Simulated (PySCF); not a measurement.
Gas-phase reaction: 2 NO2 + N2 = 4 NO

Computed with PySCF (xtb for GFN2) and rigid-rotor harmonic-oscillator thermochemistry at 1 bar. Table values come from the NASA 1993 polynomials. † marks an energy on the PBE0/def2-TZVP geometry and frequencies; other levels use their own. MP2 freezes the core. Open shells (unrestricted): NO2 (multiplicity 2), NO (multiplicity 2); the rest are closed-shell singlets. GFN2 has no spin-polarisation term. Spin-orbit splitting is ignored; it lowers the true energy and changes the entropy of NO. MP2 isn't extrapolated to the basis-set limit.

Levels: a) GFN2-xTB; b) ωB97M-V/def2-TZVP†; c) HF/def2-TZVP†; d) MP2/def2-TZVPP†; e) PBE0/def2-SVP†.

Question: Order the levels by the distance of their ΔH°(298 K) from the table for this reaction, closest first.

Answer: b (-11 kJ), e (+32 kJ), d (+66 kJ), c (-256 kJ), a (+383 kJ)

The table gives 297 kJ. The order holds for this reaction alone, and for the 1993 entries, some of which have been revised since.
